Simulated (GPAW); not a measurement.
# Mg/Pd(111) in an electric field

Wanted: the out-of-plane polarisability of Mg/Pd(111).

Program: GPAW 26.7.0. Level of theory: GPAW, PAW setups; slab in vacuum, relaxation, in the first sound run; inputs show where later runs differ. Results are calculated unless marked as measured.

## (1) The starting structure

The cell holds 5 atoms: 4 Pd and 1 Mg. Cell: a = 2.751 Å, b = 2.751 Å, c = 27.678 Å, α = 90.0°, β = 90.0°, γ = 60.0°. Vacuum lies along c.

## (2) Relaxation

Forces are removed first; all later runs use this geometry. The lowest 2 atoms are held at bulk positions and keep their forces.

File run.py:

```python
import json
import numpy as np
from ase import Atoms
from ase.constraints import FixAtoms
from ase.optimize import BFGS
from gpaw import GPAW, PW

slab = Atoms(
    ['Pd', 'Pd', 'Pd', 'Pd', 'Mg'],
    positions=[
        [0.00000, 0.00000, 9.00000],
        [1.37532, 0.79404, 11.24589],
        [2.75065, 1.58809, 13.49179],
        [0.00000, 0.00000, 15.73768],
        [0.00000, 0.00000, 18.67768]],
    cell=[[2.75065, 0.0, 0.0], [1.37532, 2.38213, 0.0], [0.0, 0.0, 27.67768]],
    pbc=[True, True, False])

slab.calc = GPAW(mode=PW(400), xc='PBE', kpts={'size': (13, 13, 1), 'gamma': True},
                 occupations={'name': 'fermi-dirac', 'width': 0.1}, nbands='200%',
                 convergence={'density': 1e-05}, maxiter=200,
                 poissonsolver={'dipolelayer': 'xy'},
                 symmetry={'tolerance': 1e-3, 'extra_ids': [1, 1, 0, 0, 0]}, txt='slab.txt')
result = {}
slab.set_constraint(FixAtoms([0, 1]))
path = []
opt = BFGS(slab, maxstep=0.2)
opt.attach(lambda: path.append((slab.get_potential_energy(), slab.positions.tolist(), slab.get_forces().tolist())))
result['relaxed'] = bool(opt.run(fmax=0.03, steps=40))
result['path'] = path
energy = slab.get_potential_energy()
fermi = slab.calc.get_fermi_level()
v = slab.calc.get_electrostatic_potential().mean((0, 1)) - fermi
n = slab.calc.get_pseudo_density().mean((0, 1))
L = slab.cell[2, 2]
z = np.arange(len(v)) * L / len(v)
low, high = slab.positions[:, 2].min(), slab.positions[:, 2].max()
below, above = np.interp([low - 6.8, high + 6.8], z, v)
slopes = [np.interp(x, z, np.gradient(v, z)) for x in (low - 6.8, high + 6.8)]
eps = np.array([[slab.calc.get_eigenvalues(k, s) for k in range(len(slab.calc.get_ibz_k_points()))]
                for s in range(slab.calc.get_number_of_spins())]) - fermi
top, bottom = eps[eps < 0].max(), eps[eps > 0].min()
dipole = slab.get_dipole_moment()[2]
print(f'energy {energy:.4f} eV, Fermi level {fermi:.4f} eV, dipole {dipole:.5f} e A')
print(f'potential 6.8 A off the faces, from the Fermi level: lower {below:.4f} eV, upper {above:.4f} eV')
print(f'slope of the potential there: lower {slopes[0]:.5f}, upper {slopes[1]:.5f} eV/A')
print(f'nearest levels on the mesh: {top:.4f} and {bottom:.4f} eV')
print('magnetic moment', round(slab.get_magnetic_moment(), 3))
result.update(energy=energy, fermi=fermi, dipole=dipole, below=below, above=above, slopes=slopes, edges=[top, bottom],
              z=z.tolist(), v=v.tolist(), n=n.tolist(), positions=slab.positions.tolist(),
              forces=slab.get_forces(apply_constraint=False).tolist(), moments=slab.get_magnetic_moments().tolist())
json.dump(result, open('result.json', 'w'))
```

On the command line:

```sh
$ OMP_NUM_THREADS=1 OPENBLAS_NUM_THREADS=1 python run.py
```

Log:

```text
Step          Energy          fmax
BFGS:    0      -15.877024        0.962003
BFGS:    1      -15.894015        0.873855
BFGS:    2      -16.005735        0.654940
BFGS:    3      -16.012005        0.602681
BFGS:    4      -16.037546        0.112031
BFGS:    5      -16.038537        0.045072
BFGS:    6      -16.038579        0.039630
BFGS:    7      -16.038891        0.043923
BFGS:    8      -16.039461        0.060242
BFGS:    9      -16.039884        0.048780
BFGS:   10      -16.040128        0.013847
energy -15.9208 eV, Fermi level 0.9646 eV, dipole 0.04393 e A
potential 6.8 A off the faces, from the Fermi level: lower 5.1962 eV, upper 3.9790 eV
slope of the potential there: lower -0.00006, upper -0.00004 eV/A
nearest levels on the mesh: -0.0004 and 0.0082 eV
magnetic moment 0.0
```

Elapsed: 34 min, on 1 thread of Arm Neoverse V1, shared host; peak memory 0.27 GiB.

Relaxation path:

| step | energy less that of the first step (eV) | largest force (eV/Å) |
| --- | --- | --- |
| 1 | 0.0000 | 0.9620 |
| 2 | -0.0174 | 0.8739 |
| 3 | -0.1358 | 0.6549 |
| 4 | -0.1426 | 0.6027 |
| 5 | -0.1700 | 0.1120 |
| 6 | -0.1708 | 0.0451 |
| 7 | -0.1709 | 0.0396 |
| 8 | -0.1713 | 0.0439 |
| 9 | -0.1720 | 0.0602 |
| 10 | -0.1724 | 0.0488 |
| 11 | -0.1724 | 0.0138 |

The atoms that moved most (Å):

| atom | dx | dy | dz | length |
| --- | --- | --- | --- | --- |
| Mg5 | 0.000 | 0.000 | -0.212 | 0.212 |
| Pd4 | 0.000 | 0.000 | 0.165 | 0.165 |
| Pd3 | 0.000 | 0.000 | 0.063 | 0.063 |

The relaxed structure:

```xyz
5
Lattice="2.7506 0.0000 0.0000 1.3753 2.3821 0.0000 0.0000 0.0000 27.6777" Properties=species:S:1:pos:R:3
Pd    0.0000    0.0000    9.0000
Pd    1.3753    0.7940   11.2459
Pd    2.7506    1.5881   13.5544
Pd    0.0000    0.0000   15.9027
Mg    0.0000    0.0000   18.4661
```

Numbers from this step:

| Property | Result |
| --- | --- |
| dipole along the normal | 0.04393 e·Å |
| levels nearest the Fermi level on the mesh | -3.94e-4, 0.008201 eV from the Fermi level |
| upper work function | 3.979 eV |
| lower work function | 5.196 eV |

The electrostatic potential energy of an electron (without an applied field's), less the Fermi level, planar mean oscillates, so the rows of the table below give means over windows of 2.27 Å about each position, cut where the curve ends. Its maxima inside the range that stand out by 2 % of the span (Å: eV): 0.4: 5.20, 10.2: 0.778, 12.4: 1.10, 14.7: 1.33, 17.1: 1.69. Its minima: 9.0: -23.1, 11.2: -23.3, 13.5: -23.1, 15.9: -23.2, 18.5: -14.4.

Electrostatic potential energy of an electron (without an applied field's), less the Fermi level, planar mean against z; means over each step:

| z (Å) | electrostatic potential energy of an electron (without an applied field's), less the Fermi level, planar mean (eV) |
| --- | --- |
| 1.14 | 5.15 |
| 3.41 | 5.20 |
| 5.68 | 5.17 |
| 7.95 | -3.22 |
| 10.22 | -9.55 |
| 12.49 | -8.89 |
| 14.76 | -8.39 |
| 17.03 | -5.84 |
| 19.30 | -4.04 |
| 21.57 | 3.89 |
| 23.84 | 3.98 |
| 26.11 | 3.98 |

The pseudo valence density, planar mean oscillates, so the rows of the table below give means over windows of 2.38 Å about each position, cut where the curve ends. Its maxima inside the range that stand out by 2 % of the span (Å: e/Å³): 9.1: 2.65, 11.2: 2.77, 13.6: 2.69, 16.0: 2.61, 18.4: 1.98. Its minima: 10.2: 0.265, 12.3: 0.245, 14.7: 0.224, 17.5: 0.122.

The pseudo valence density, planar mean by z; means over each step:

| z (Å) | pseudo valence density, planar mean (e/Å³) |
| --- | --- |
| 3.57 | 4.1e-6 |
| 5.95 | 0.00224 |
| 8.33 | 0.914 |
| 10.71 | 1.06 |
| 13.09 | 1.04 |
| 15.47 | 1.03 |
| 17.85 | 0.647 |
| 20.23 | 0.0459 |
| 22.61 | 2.7e-4 |

The relaxation lowered the energy of the cell by 0.172 eV (energies extrapolated to zero smearing; the optimiser's log prints free energies). The largest force left on a free atom is 0.014 eV/Å.

## (3) The slab's potential

The work function is the vacuum plateau of the electrostatic potential less the Fermi level; a dipole layer lets the two faces have plateaus of their own.

This step: GPAW, PAW setups; slab in vacuum (GPAW 26.7.0).

run.py: that of step 2 with these lines changed.

```diff
@@ -3,4 +3,2 @@
 from ase import Atoms
-from ase.constraints import FixAtoms
-from ase.optimize import BFGS
 from gpaw import GPAW, PW
@@ -12,5 +10,5 @@
         [1.37532, 0.79404, 11.24589],
-        [2.75065, 1.58809, 13.49179],
-        [0.00000, 0.00000, 15.73768],
-        [0.00000, 0.00000, 18.67768]],
+        [2.75065, 1.58809, 13.55441],
+        [0.00000, -0.00000, 15.90273],
+        [0.00000, -0.00000, 18.46614]],
     cell=[[2.75065, 0.0, 0.0], [1.37532, 2.38213, 0.0], [0.0, 0.0, 27.67768]],
@@ -22,10 +20,4 @@
                  poissonsolver={'dipolelayer': 'xy'},
-                 symmetry={'tolerance': 1e-3, 'extra_ids': [1, 1, 0, 0, 0]}, txt='slab.txt')
+                 symmetry={'tolerance': 1e-3}, txt='slab.txt')
 result = {}
-slab.set_constraint(FixAtoms([0, 1]))
-path = []
-opt = BFGS(slab, maxstep=0.2)
-opt.attach(lambda: path.append((slab.get_potential_energy(), slab.positions.tolist(), slab.get_forces().tolist())))
-result['relaxed'] = bool(opt.run(fmax=0.03, steps=40))
-result['path'] = path
 energy = slab.get_potential_energy()
```

Log:

```text
energy -15.9208 eV, Fermi level 0.9647 eV, dipole 0.04391 e A
potential 6.8 A off the faces, from the Fermi level: lower 5.1957 eV, upper 3.9791 eV
slope of the potential there: lower -0.00001, upper -0.00002 eV/A
nearest levels on the mesh: -0.0004 and 0.0081 eV
magnetic moment 0.0
```

Run time: 5.1 min. Hardware: 1 thread; peak memory 0.27 GiB.

This step gave:

```
dipole along the normal                    : 0.04391 e·Å
levels nearest the Fermi level on the mesh : -3.63e-4, 0.008141 eV from the Fermi level
```

The electrostatic potential energy of an electron (without an applied field's), less the Fermi level, planar mean oscillates, so the rows of the table below give means over windows of 2.27 Å about each position, cut where the curve ends. Its maxima inside the range that stand out by 2 % of the span (Å: eV): 0.4: 5.20, 10.2: 0.778, 12.4: 1.10, 14.7: 1.33, 17.1: 1.69. Its minima: 9.0: -23.1, 11.2: -23.3, 13.5: -23.1, 15.9: -23.2, 18.5: -14.4.

The electrostatic potential energy of an electron (without an applied field's), less the Fermi level, planar mean by z; means over each step:

(Unchanged from step 2.)

The pseudo valence density, planar mean oscillates, so the rows of the table below give means over windows of 2.38 Å about each position, cut where the curve ends. Its maxima inside the range that stand out by 2 % of the span (Å: e/Å³): 9.1: 2.65, 11.2: 2.77, 13.6: 2.69, 16.0: 2.61, 18.4: 1.98. Its minima: 10.2: 0.265, 12.3: 0.245, 14.7: 0.224, 17.5: 0.122.

Pseudo valence density, planar mean against z; means over each step:

| z (Å) | pseudo valence density, planar mean (e/Å³) |
| --- | --- |
| 3.57 | 3.9e-6 |
| 5.95 | 0.00224 |
| 8.33 | 0.914 |
| 10.71 | 1.06 |
| 13.09 | 1.04 |
| 15.47 | 1.03 |
| 17.85 | 0.647 |
| 20.23 | 0.0459 |
| 22.61 | 2.7e-4 |

Force by atom:

| atom | x (eV/Å) | y (eV/Å) | z (eV/Å) | size |
| --- | --- | --- | --- | --- |
| Pd1 | 0.000 | 0.000 | -0.337 | 0.337 |
| Pd2 | 0.000 | 0.000 | 0.335 | 0.335 |
| Pd3 | 0.000 | 0.000 | 0.002 | 0.002 |
| Pd4 | 0.000 | 0.000 | -0.014 | 0.014 |
| Mg5 | 0.000 | 0.000 | 0.013 | 0.013 |

The potential is flat to 1.7e-5 eV/Å where it is read, so the vacuum is wide enough.

## (4) In a field

A uniform field along the normal polarises the slab; the atoms stay fixed, so this is the electronic response alone.

run.py: that of step 3 with these lines changed.

```diff
@@ -4,2 +4,3 @@
 from gpaw import GPAW, PW
+from gpaw.external import ConstantElectricField
 
@@ -20,2 +21,3 @@
                  poissonsolver={'dipolelayer': 'xy'},
+                 external=ConstantElectricField(-0.2, [0, 0, 1]),
                  symmetry={'tolerance': 1e-3}, txt='slab.txt')
```

Log:

```text
energy -15.9211 eV, Fermi level 0.9580 eV, dipole -0.04926 e A
potential 6.8 A off the faces, from the Fermi level: lower 3.9207 eV, upper 5.2812 eV
slope of the potential there: lower -0.00003, upper -0.00002 eV/A
nearest levels on the mesh: -0.0006 and 0.0002 eV
magnetic moment 0.0
```

Elapsed: 21 min, on 1 thread; peak memory 0.62 GiB.

This step gave:

```yaml
dipole_along_the_normal: -0.04926 e·Å
levels_nearest_the_fermi_level_on_the_mesh: -5.91e-4, 1.93e-4 eV from the Fermi level
potential_below_the_slab_the_applied_field_s_own_ramp_left_out: 3.921 eV from the Fermi level
potential_above_the_slab_the_applied_field_s_own_ramp_left_out: 5.281 eV from the Fermi level
```

The electrostatic potential energy of an electron (without an applied field's), less the Fermi level, planar mean oscillates, so the rows of the table below give means over windows of 2.27 Å about each position, cut where the curve ends. Its maxima inside the range that stand out by 2 % of the span (Å: eV): 10.2: 0.0456, 12.4: 0.822, 14.7: 1.51, 17.1: 2.34. Its minima: 9.0: -24.1, 11.2: -23.8, 13.5: -23.2, 15.9: -22.8, 18.5: -13.5.

The electrostatic potential energy of an electron (without an applied field's), less the Fermi level, planar mean by z; means over each step:

| z (Å) | electrostatic potential energy of an electron (without an applied field's), less the Fermi level, planar mean (eV) |
| --- | --- |
| 1.14 | 3.98 |
| 3.41 | 3.92 |
| 5.68 | 3.90 |
| 7.95 | -4.37 |
| 10.22 | -10.3 |
| 12.49 | -9.16 |
| 14.76 | -8.21 |
| 17.03 | -5.20 |
| 19.30 | -2.96 |
| 21.57 | 5.18 |
| 23.84 | 5.28 |
| 26.11 | 5.28 |

Force by atom:

| atom | x (eV/Å) | y (eV/Å) | z (eV/Å) | size |
| --- | --- | --- | --- | --- |
| Pd1 | 0.000 | 0.000 | -0.337 | 0.337 |
| Pd2 | 0.000 | 0.000 | 0.334 | 0.334 |
| Pd3 | 0.000 | 0.000 | 0.001 | 0.001 |
| Pd4 | 0.000 | 0.000 | -0.010 | 0.010 |
| Mg5 | 0.000 | 0.000 | 0.010 | 0.010 |

The dipole is now -0.0493 e Å, against 0.044 in the run without a field.

## (5) Field on

run.py: that of step 4 with these lines changed.

```diff
@@ -21,3 +21,3 @@
                  poissonsolver={'dipolelayer': 'xy'},
-                 external=ConstantElectricField(-0.2, [0, 0, 1]),
+                 external=ConstantElectricField(-0.1, [0, 0, 1]),
                  symmetry={'tolerance': 1e-3}, txt='slab.txt')
```

Log:

```text
energy -15.9186 eV, Fermi level 0.9619 eV, dipole -0.00260 e A
potential 6.8 A off the faces, from the Fermi level: lower 4.5566 eV, upper 4.6287 eV
slope of the potential there: lower -0.00006, upper -0.00013 eV/A
nearest levels on the mesh: -0.0005 and 0.0074 eV
magnetic moment 0.0
```

It took 21 min on 1 thread; peak memory 0.62 GiB.

Numbers from this step:

```
dipole along the normal                                         : -0.002602 e·Å
levels nearest the Fermi level on the mesh                      : -4.65e-4, 0.007448 eV from the Fermi level
potential below the slab, the applied field's own ramp left out : 4.557 eV from the Fermi level
potential above the slab, the applied field's own ramp left out : 4.629 eV from the Fermi level
```

The electrostatic potential energy of an electron (without an applied field's), less the Fermi level, planar mean oscillates, so the rows of the table below give means over windows of 2.27 Å about each position, cut where the curve ends. Its maxima inside the range that stand out by 2 % of the span (Å: eV): 10.2: 0.411, 12.4: 0.963, 14.7: 1.42, 17.1: 2.01. Its minima: 9.0: -23.6, 11.2: -23.5, 13.5: -23.1, 15.9: -23.0, 18.5: -13.9.

The electrostatic potential energy of an electron (without an applied field's), less the Fermi level, planar mean by z; means over each step:

z (Å), electrostatic potential energy of an electron (without an applied field's), less the Fermi level, planar mean (eV) and a bar from the least value:
```
     1.14        4.6 ##############################
     3.41        4.6 ##############################
     5.68        4.5 ##############################
     7.95       -3.8 #############
    10.22       -9.9 
    12.49       -9.0 ##
    14.76       -8.3 ###
    17.03       -5.5 #########
    19.30       -3.5 #############
    21.57        4.5 ##############################
    23.84        4.6 ##############################
    26.11        4.6 ##############################
```

Force by atom:

| atom | x (eV/Å) | y (eV/Å) | z (eV/Å) | size |
| --- | --- | --- | --- | --- |
| Pd1 | 0.000 | 0.000 | -0.335 | 0.335 |
| Pd2 | 0.000 | 0.000 | 0.336 | 0.336 |
| Pd3 | 0.000 | 0.000 | 0.003 | 0.003 |
| Pd4 | 0.000 | 0.000 | -0.010 | 0.010 |
| Mg5 | 0.000 | 0.000 | 0.012 | 0.012 |

The dipole is now -0.00260 e Å, against 0.044 in the run without a field.

## (6) In a field

run.py: that of step 5 with these lines changed.

```diff
@@ -21,3 +21,3 @@
                  poissonsolver={'dipolelayer': 'xy'},
-                 external=ConstantElectricField(-0.1, [0, 0, 1]),
+                 external=ConstantElectricField(-0.05, [0, 0, 1]),
                  symmetry={'tolerance': 1e-3}, txt='slab.txt')
```

Log:

```text
energy -15.9191 eV, Fermi level 0.9633 eV, dipole 0.02071 e A
potential 6.8 A off the faces, from the Fermi level: lower 4.8757 eV, upper 4.3040 eV
slope of the potential there: lower -0.00006, upper -0.00009 eV/A
nearest levels on the mesh: -0.0007 and 0.0080 eV
magnetic moment 0.0
```

Elapsed: 21 min, on 1 thread; peak memory 0.62 GiB.

## (7) Field on

run.py: that of step 6 with these lines changed.

```diff
@@ -21,3 +21,3 @@
                  poissonsolver={'dipolelayer': 'xy'},
-                 external=ConstantElectricField(-0.05, [0, 0, 1]),
+                 external=ConstantElectricField(0.05, [0, 0, 1]),
                  symmetry={'tolerance': 1e-3}, txt='slab.txt')
```

Log:

```text
energy -15.9236 eV, Fermi level 0.9654 eV, dipole 0.06740 e A
potential 6.8 A off the faces, from the Fermi level: lower 5.5164 eV, upper 3.6551 eV
slope of the potential there: lower -0.00006, upper -0.00003 eV/A
nearest levels on the mesh: -0.0003 and 0.0087 eV
magnetic moment 0.0
```

Run time: 16 min. Hardware: 1 thread; peak memory 0.62 GiB.

[end of part 1 of 2]

[Logs are printed without paths, hosts, clocks, repeated set-up lines and the standing remarks that a program may print on its own settings, such as how far it seeks lower states.]

[Hosts, paths, dates, database ids (printed as entryN), source tags and the programs' standing remarks are cut or masked in the printed files.]
